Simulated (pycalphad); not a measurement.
Source of the numbers: pycalphad with the COST 507 light-alloy database (1999); pressure 1 atm. These are 1990s assessments: newer ones move some temperatures and phases. Phase fractions are per mole of atoms.

Q: Give the equilibrium state of Al-5.342Cu (wt.%) at 525 K.

A: fcc, fraction 0.932, with 0.25 Cu wt.%; ALCU_THETA, fraction 0.068, with 54.0 Cu wt.%.

Q: Give the equilibrium state of Al-5.342Cu (wt.%) at 850 K.

A: fcc, fraction 0.938, with 3.7 Cu wt.%; liquid, fraction 0.062, with 26.9 Cu wt.%.

Database names, with the compositions (at.%) that they take in these runs: ALCU_THETA: Al 67 Cu 32.
